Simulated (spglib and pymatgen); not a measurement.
# HfNi structure problem

```
CELL_PARAMETERS angstrom
      1.60093    -4.91694     0.00000
      1.60093     4.91694     0.00000
      0.00000     0.00000     4.03489
ATOMIC_POSITIONS crystal
  Hf 0.86101 0.13899 0.75000
  Hf 0.13899 0.86101 0.25000
  Ni 0.58425 0.41575 0.75000
  Ni 0.41575 0.58425 0.25000
```

### Question
Compute the reciprocal basis b1, b2, b3 (a_i·b_j = 2π δ_ij).

### Answer
rows in 1/Å:
```
 1.9624  -0.6389   0.0000
 1.9624   0.6389   0.0000
 0.0000   0.0000   1.5572
```

Zone volume 3.905 Å⁻³.

### Question
How many irreducible k-points remain of a Γ-centred 7×7×6 mesh, with time reversal?

### Answer
64 of 294.

Coordinates from mp-1018056 of the Materials Project (computed, not measured). (spglib and pymatgen; tolerance 0.01 Å.)
